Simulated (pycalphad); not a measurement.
All values are pycalphad results on the COST 507 light-alloy database (1999) (1 atm), not direct measurements. These are 1990s assessments: newer ones move some temperatures and phases. Amounts are mole fractions of atoms. Kinetics are ignored, which matters at the lower temperatures.

Give the equilibrium state of Al-2.95Li-1.17Mg (at.%) at 460 K.


```
T = 460.00 K, P = 101325 Pa, N = 1 mol of atoms
G = -15231 J/mol, H = 3358 J/mol, S = 40.41 J/(mol K)  (SER reference)
chemical potentials (J/mol): Al -14086, Li -48440, Mg -25340
phase             fraction      x(Al)      x(Li)      x(Mg)
FCC_A1              0.9773     0.9688     0.0192     0.0120
ALLI                0.0227     0.5278     0.4721   5.81e-05
```

Give the equilibrium state of Al-2.95Li-1.17Mg (at.%) at 920 K.


```
T = 920.00 K, P = 101325 Pa, N = 1 mol of atoms
G = -38999 J/mol, H = 18627 J/mol, S = 62.64 J/(mol K)  (SER reference)
chemical potentials (J/mol): Al -37340, Li -79962, Mg -71660
phase             fraction      x(Al)      x(Li)      x(Mg)
FCC_A1              0.8479     0.9624     0.0290     0.0086
LIQUID              0.1521     0.9389     0.0323     0.0288
```

Database names, with the compositions (at.%) that they take in these runs: ALLI: Al 52 Li 47. FCC_A1 is fcc.
